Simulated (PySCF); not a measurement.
Molecule: C2H2Cl2, net charge 0, singlet state. 
Structure (B3LYP-D3(BJ)/def2-TZVP (unnamed code) minimum search):
SMILES: C=C(Cl)Cl
```xyz
6

C     -1.7321    -0.0381     0.2072
C     -0.4194    -0.0092     0.0502
Cl     0.5580    -1.4386     0.0439
Cl     0.4690     1.4611    -0.1668
H     -2.3035     0.8781     0.2047
H     -2.2465    -0.9781     0.3396
```

Dispersion corrections to the total energy (kcal/mol) from the dftd3 and dftd4 libraries through PySCF: D3(BJ) without and D4 with the three-body term, each with the damping fitted for the functional named.

```
functional  D3(BJ)      D4
----------  ------  ------
B3LYP        -6.17   -5.49
PBE0             …   -2.79
TPSS             …   -4.55
TPSSh        -3.97   -4.09
BHLYP        -4.96   -4.16
HSE06            …   -2.60
HF          -27.56  -12.40
```

Problem. Fill in the missing entries.

Solution. 
- PBE0, D3(BJ): -2.95
- TPSS, D3(BJ): -4.32
- HSE06, D3(BJ): -2.29
